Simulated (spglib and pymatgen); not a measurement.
The cell below is in an arbitrary setting: basis, origin, orientation and order of atoms are not standard.

```
CELL_PARAMETERS angstrom
      0.00000    -4.28627     0.00000
      0.00000     0.00000   -11.54305
     11.93885     0.00000     0.00000
ATOMIC_POSITIONS crystal
  Co 0.15453 0.20652 0.39790
  Co 0.65453 0.70652 0.63400
  Co 0.15453 0.45290 0.89790
  Co 0.65453 0.95290 0.13400
  Ge 0.65453 0.26206 0.28873
  Ge 0.65453 0.39736 0.78873
  Ge 0.65453 0.58531 0.46002
  Ge 0.15453 0.89736 0.24317
  Ge 0.15453 0.08531 0.57188
  Ge 0.15453 0.76206 0.74317
  Ge 0.15453 0.57411 0.07188
  Ge 0.65453 0.07411 0.96002
  Nd 0.15453 0.44908 0.32106
  Nd 0.15453 0.52050 0.64560
  Nd 0.15453 0.13892 0.14560
  Nd 0.65453 0.38033 0.04519
  Nd 0.65453 0.94908 0.71084
  Nd 0.65453 0.63892 0.88630
  Nd 0.65453 0.02050 0.38630
  Nd 0.65453 0.71034 0.21084
  Nd 0.15453 0.21034 0.82106
  Nd 0.65453 0.27909 0.54519
  Nd 0.15453 0.88033 0.98671
  Nd 0.15453 0.77909 0.48671
```

**Question.** Reduce this cell to its standard setting and name the space group.

**Answer.** Orthorhombic, point group mmm, Pearson symbol oP24; the primitive cell holds 24 atoms. Sites, in one of the equivalent choices of origin:

Space group Pnma (No. 62); a = 11.9389 Å, b = 4.2863 Å, c = 11.5430 Å, α = β = γ = 90.00°

```csv
atom,site,symmetry,x,y,z
Nd,4c,.m.,0.0551,0.2500,0.3694
Nd,4c,.m.,0.2208,0.2500,0.6994
Nd,4c,.m.,0.3797,0.2500,0.4408
Co,4c,.m.,0.1320,0.2500,0.1268
Ge,4c,.m.,0.0228,0.7500,0.1824
Ge,4c,.m.,0.3059,0.2500,0.0056
```

Structure: Materials Project mp-1210091, relaxed with DFT. (spglib and pymatgen; tolerance 0.01 Å.)
